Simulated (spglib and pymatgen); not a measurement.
Space group P-3m1 (No. 164); a = 6.960 Å, b = 6.960 Å, c = 6.351 Å, α = 90.00°, β = 90.00°, γ = 120.00°

| atom | site | symmetry | x | y | z |
|---|---|---|---|---|---|
| K | 2d | 3m. | 0.6667 | 0.3333 | 0.1598 |
| Hg | 6i | .m. | 0.1819 | 0.3639 | 0.3321 |
| Hg | 1a | -3m. | 0.0000 | 0.0000 | 0.0000 |

### Question
Do the factor-group analysis of the Γ-point phonons.

### Answer
Point group -3m, 9 atoms in the primitive cell, 27 modes. Γ = 3A1g + A2g + 4Eg + A1u + 4A2u + 5Eu. Acoustic: A2u + Eu. IR active: 3A2u + 4Eu. Raman active: 3A1g + 4Eg. Silent: A2g + A1u. (Labels as in phonopy's character tables, standard setting.)

The structure is the DFT-relaxed one (GGA, GGA+U or r2SCAN) of Materials Project entry mp-31473. (spglib and pymatgen; tolerance 0.01 Å.)
